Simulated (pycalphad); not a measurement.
All values are pycalphad results on the COST 507 light-alloy database (1999) (1 atm), not direct measurements. These are 1990s assessments: newer ones move some temperatures and phases. Amounts are mole fractions of atoms.

Task: Give the equilibrium state of Ta-23.9Al (at.%) at 2525 K.

Result: liquid, fraction 0.732, with 30.3 Al at.%; bcc, fraction 0.268, with 6.5 Al at.%.

Task: Give the equilibrium state of Ta-23.9Al (at.%) at 1925 K.

Result: 
```
T = 1925.00 K, P = 101325 Pa, N = 1 mol of atoms
G = -141720 J/mol, H = 27751 J/mol, S = 88.04 J/(mol K)  (SER reference)
chemical potentials (J/mol): Ta -133402, Al -168203
phase             fraction      x(Ta)      x(Al)
SIGMA               0.8243     0.7267     0.2733
BCC_A2              0.1757     0.9221     0.0779
```

Database names, with the compositions (at.%) that they take in these runs: SIGMA: Ta 72 Al 27. BCC_A2 is bcc.
